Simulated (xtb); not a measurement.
Relaxation of [SiH(Me)3]+ (intended: bonds 9 C–H, 3 C–Si, 1 H–Si; torsions set: C2-Si1-C3-H9 = -60 deg, C2-Si1-C4-H12 = 0 deg). Method: GFN2-xTB (xtb).

```bash
xtb start.xyz --gfn 2 --chrg 1 --uhf 1 --ohess vtight --cycles 600 --iterations 500
```

```xyz
14

Si    -0.073182     0.388809     0.339122
C     -1.473061    -0.886841     0.529139
C     -0.082100     1.084550    -1.432589
C      1.601259    -0.447091     0.686355
H     -0.279774     1.489871     1.299075
H     -1.355260    -1.715781    -0.163543
H     -1.495663    -1.301143     1.532586
H     -2.443688    -0.438500     0.339232
H      0.066405     0.297684    -2.166096
H     -1.023992     1.573836    -1.665137
H      0.708532     1.815462    -1.573288
H      1.479730    -1.498659     0.931736
H      2.112663     0.025323     1.519580
H      2.258406    -0.387283    -0.176085
```

Output:

```
   -------------------------------------------------
          |                Calculation Setup                |
           -------------------------------------------------

          program call               : xtb start.xyz --gfn 2 --chrg 1 --uhf 1 --ohess vtight --cycles 600 --iterations 500
          coordinate file            : start.xyz


           -------------------------------------------------
          |                 G F N 2 - x T B                 |
           -------------------------------------------------

        Reference                      10.1021/acs.jctc.8b01176
      * Hamiltonian:
        H0-scaling (s, p, d)           1.850000    2.230000    2.230000
        zeta-weighting                 0.500000
      * Dispersion:
        s8                             2.700000
        a1                             0.520000
        a2                             5.000000
        s9                             5.000000
      * Repulsion:
        kExp                           1.500000    1.000000
        rExp                           1.000000
      * Coulomb:
        alpha                          2.000000
        third order                    shell-resolved
        anisotropic                    true
        a3                             3.000000
        a5                             4.000000
        cn-shift                       1.200000
        cn-exp                         4.000000
        max-rad                        5.000000


          ...................................................
          :                      SETUP                      :
          :.................................................:
          :  # basis functions                  32          :
          :  # atomic orbitals                  31          :
          :  # shells                           19          :
          :  # electrons                        25          :
          :  max. iterations                   500          :
          :  Hamiltonian                  GFN2-xTB          :
          :  restarted?                      false          :
          :  GBSA solvation                  false          :
          :  PC potential                    false          :
          :  electronic temp.          300.0000000     K    :
          :  accuracy                    1.0000000          :
          :  -> integral cutoff          0.2500000E+02      :
          :  -> integral neglect         0.1000000E-07      :
          :  -> SCF convergence          0.1000000E-05 Eh   :
          :  -> wf. convergence          0.1000000E-03 e    :
          :  Broyden damping             0.4000000          :
          :  net charge                          1          :
          :  unpaired electrons                  1          :
          ...................................................

 iter      E             dE          RMSdq      gap      omega  full diag
   1    -12.8181801 -0.128182E+02  0.488E+00    7.68       0.0  T
   2    -12.9047291 -0.865490E-01  0.218E+00    6.17       1.0  T
   3    -12.8876312  0.170979E-01  0.195E+00    6.76       1.0  T
   4    -12.9130475 -0.254164E-01  0.141E+00    6.63       1.0  T
   5    -12.9023668  0.106807E-01  0.179E+00    6.49       1.0  T
   6    -12.9251699 -0.228031E-01  0.102E+00    6.61       1.0  T
   7    -12.9247576  0.412240E-03  0.104E+00    6.61       1.0  T
   8    -12.9306419 -0.588429E-02  0.387E-01    6.69       1.0  T
   9    -12.9293369  0.130508E-02  0.587E-01    6.67       1.0  T
  10    -12.9297766 -0.439774E-03  0.478E-01    6.67       1.0  T
  11    -12.9310936 -0.131701E-02  0.141E-01    6.70       1.0  T
  12    -12.9311463 -0.526442E-04  0.100E-01    6.69       1.0  T
  13    -12.9311829 -0.365783E-04  0.368E-02    6.70       1.0  T
  14    -12.9311915 -0.859874E-05  0.232E-02    6.69       1.1  T
  15    -12.9311913  0.179072E-06  0.225E-02    6.69       1.2  T
  16    -12.9311945 -0.318453E-05  0.708E-03    6.69       3.8  T
  17    -12.9311947 -0.240498E-06  0.267E-03    6.69      10.0  T
  18    -12.9311948 -0.388876E-07  0.121E-03    6.69      22.1  T
  19    -12.9311948 -0.807844E-08  0.246E-04    6.69     108.6  T
  20    -12.9311948 -0.923936E-10  0.147E-04    6.69     181.3  T

   *** convergence criteria satisfied after 20 iterations ***

         #    Occupation            Energy/Eh            Energy/eV
      -------------------------------------------------------------
         1        2.0000           -0.9492628             -25.8308
       ...           ...                  ...                  ...
         7        2.0000           -0.6606546             -17.9773
         8        2.0000           -0.6534178             -17.7804
         9        2.0000           -0.6529930             -17.7688
        10        2.0000           -0.6487237             -17.6527
        11        1.8975           -0.6087003             -16.5636
        12        1.5660           -0.6068918             -16.5144
[...]
   full:        1.201       0.649      -0.496      -0.084      -2.606      -0.704

           -------------------------------------------------
          |                Geometry Summary                 |
           -------------------------------------------------

      molecular mass/u    :       74.1971139
   center of mass at/Å    :       -0.0674642       0.1213978       0.0845133
  moments of inertia/u·Å² :        0.8143943E+02   0.1155206E+03   0.1651485E+03
rotational constants/cm⁻¹ :        0.2069960E+00   0.1459275E+00   0.1020756E+00

 * 12 selected distances

     #   Z          #   Z                                           value/Å
     1  14 Si       2   6 C                                       1.9271953 (max)
     1  14 Si       3   6 C                                       1.9268981
     1  14 Si       5   1 H                                       1.4688664
     2   6 C        6   1 H                                       1.0869328
     2   6 C        7   1 H                                       1.0872516
     2   6 C        8   1 H                                       1.0877117
     3   6 C        9   1 H                                       1.0869471
     3   6 C       10   1 H                                       1.0877364
     3   6 C       11   1 H                                       1.0872887
     4   6 C       12   1 H                                       1.0843823 (min)
     4   6 C       13   1 H                                       1.0843858
     4   6 C       14   1 H                                       1.0854376

 * 3 distinct bonds (by element types)

   Z      Z             #   av. dist./Å        max./Å        min./Å
   1 H    6 C           9     1.0864527     1.0877364     1.0843823
   1 H   14 Si          1     1.4688664     1.4688664     1.4688664
   6 C   14 Si          2     1.9270467     1.9271953     1.9268981

           -------------------------------------------------
          |               Frequency Printout                |
           -------------------------------------------------
 projected vibrational frequencies (cm⁻¹)
eigval :       -0.00    -0.00     0.00     0.00     0.00     0.00
eigval :       88.49   103.19   129.84   137.00   139.34   185.20
eigval :      398.66   522.79   566.19   601.43   701.35   730.51
eigval :      784.65   787.75   802.99   809.85   819.79  1230.77
eigval :     1239.27  1314.79  1375.89  1376.58  1389.83  1396.05
eigval :     1408.61  1413.29  2195.07  3013.57  3015.57  3027.20
eigval :     3033.43  3035.96  3036.48  3039.89  3056.88  3066.22
 reduced masses (amu)
   1: 15.26   2: 11.78   3: 12.35   4: 16.82   5: 11.89   6:  9.01   7:  1.15   8:  4.12
   9:  5.93  10:  9.47  11:  7.43  12: 14.70  13:  5.37  14:  6.62  15: 13.28  16: 11.65
  17: 10.98  18:  3.36  19:  2.62  20:  2.50  21:  3.46  22:  2.63  23:  4.52  24:  2.56
  25:  2.64  26:  2.74  27:  1.75  28:  1.72  29:  1.70  30:  1.71  31:  1.66  32:  1.64
  33:  1.82  34:  1.45  35:  1.27  36:  1.74  37:  1.82  38:  1.75  39:  1.96  40:  1.73
Molecule has the following symmetry elements: (sigma)
It seems to be the Cs point group
  41:  1.99  42:  2.01
 IR intensities (km·mol⁻¹)
   1: 10.99   2:  6.48   3:  2.15   4: 10.34   5:  7.18   6:  2.75   7:  0.11   8:  0.83
   9:  2.88  10:  0.83  11:  4.35  12:  0.97  13: 23.03  14:  4.40  15:  1.32  16:  7.19
  17:  2.62  18:  5.58  19:  8.61  20:  9.28  21: 32.91  22:  7.14  23:130.41  24: 44.26
  25: 54.46  26:  3.39  27: 26.18  28: 23.60  29:  3.15  30: 25.25  31: 11.03  32: 26.29
  33: 41.28  34: 28.57  35: 28.21  36:  3.14  37:  6.78  38:  7.55  39:  3.45  40:  4.66
  41:  2.07  42:  0.33
 Raman intensities (Ä⁴*amu⁻¹)
   1:  0.00   2:  0.00   3:  0.00   4:  0.00   5:  0.00   6:  0.00   7:  0.00   8:  0.00
   9:  0.00  10:  0.00  11:  0.00  12:  0.00  13:  0.00  14:  0.00  15:  0.00  16:  0.00
  17:  0.00  18:  0.00  19:  0.00  20:  0.00  21:  0.00  22:  0.00  23:  0.00  24:  0.00
  25:  0.00  26:  0.00  27:  0.00  28:  0.00  29:  0.00  30:  0.00  31:  0.00  32:  0.00
  33:  0.00  34:  0.00  35:  0.00  36:  0.00  37:  0.00  38:  0.00  39:  0.00  40:  0.00
  41:  0.00  42:  0.00
 output can be read by thermo (or use thermo option).
 writing <g98.out> molden fake output.
 recommended (thermochemical) frequency scaling factor: 1.0
           -------------------------------------------------
          |             Thermodynamic Functions             |
           -------------------------------------------------

cs  symmetry found (for desy threshold:  0.10E+00) used in thermo

          ...................................................
          :                      SETUP                      :
          :.................................................:
          :  # frequencies                          36      :
          :  # imaginary freq.                       0      :
          :  linear?                             false      :
          :  only rotor calc.                    false      :
          :  symmetry                               cs      :
          :  rotational number                       1      :
          :  scaling factor                  1.0000000      :
          :  rotor cutoff                   50.0000000 cm⁻¹ :
          :  imag. cutoff                  -20.0000000 cm⁻¹ :
          :.................................................:

    mode    ω/cm⁻¹     T·S(HO)/kcal·mol⁻¹    T·S(FR)/kcal·mol⁻¹   T·S(vib)
   ------------------------------------------------------------------------
       1     88.49    -1.10115 ( 90.75%)    -0.88698 (  9.25%)    -1.08134
       2    103.19    -1.01167 ( 94.78%)    -0.84151 (  5.22%)    -1.00278
       3    129.84    -0.87907 ( 97.85%)    -0.77353 (  2.15%)    -0.87680
       4    137.00    -0.84835 ( 98.26%)    -0.75765 (  1.74%)    -0.84677
       5    139.34    -0.83867 ( 98.37%)    -0.75264 (  1.63%)    -0.83727
       6    185.20    -0.67839 ( 99.47%)    -0.66842 (  0.53%)    -0.67834
   ------------------------------------------------------------------------

   temp. (K)  partition function   enthalpy   heat capacity  entropy
                                   cal/mol     cal/K/mol   cal/K/mol   J/K/mol
 298.15  VIB   195.                 3529.351     22.139     22.204
         ROT  0.952E+05              888.752      2.981     25.763
         INT  0.186E+08             4418.103     25.120     47.967
         TR   0.618E+27             1481.254      4.968     38.811
         TOT                        5899.3570    30.0882    86.7779   363.0789

       T/K    H(0)-H(T)+PV         H(T)/Eh          T*S/Eh         G(T)/Eh
   ------------------------------------------------------------------------
    298.15    0.940122E-02    0.123251E+00    0.412310E-01    0.820202E-01
   ------------------------------------------------------------------------

         :::::::::::::::::::::::::::::::::::::::::::::::::::::
         ::                  THERMODYNAMIC                  ::
         :::::::::::::::::::::::::::::::::::::::::::::::::::::
         :: total free energy         -12.657916328579 Eh   ::
         ::.................................................::
         :: total energy              -12.739936537526 Eh   ::
         :: zero point energy           0.113849980386 Eh   ::
         :: G(RRHO) w/o ZPVE           -0.031829771439 Eh   ::
         :: G(RRHO) contrib.            0.082020208947 Eh   ::
         :::::::::::::::::::::::::::::::::::::::::::::::::::::

optimized geometry written to: xtbopt.xyz


           -------------------------------------------------
          | TOTAL ENERGY              -12.739936537526 Eh   |
          | TOTAL ENTHALPY            -12.616685333409 Eh   |
          | TOTAL FREE ENERGY         -12.657916328579 Eh   |
          | GRADIENT NORM               0.000042469768 Eh/α |
          | HOMO-LUMO GAP               5.201325806138 eV   |
           -------------------------------------------------
```

Outcome: the intended bonds are there; minimum. This xTB method has no spin polarisation; the multiplicity only sets the occupations. Bonds are judged by distance (1.2 times the sum of covalent radii, 1.32 for bridging hydrogen, 1.5 where pieces are held stiffly; atoms across a flat four-ring of two O, N, S or halogen bridges, and doubly bridged s-block atoms, are not joined).
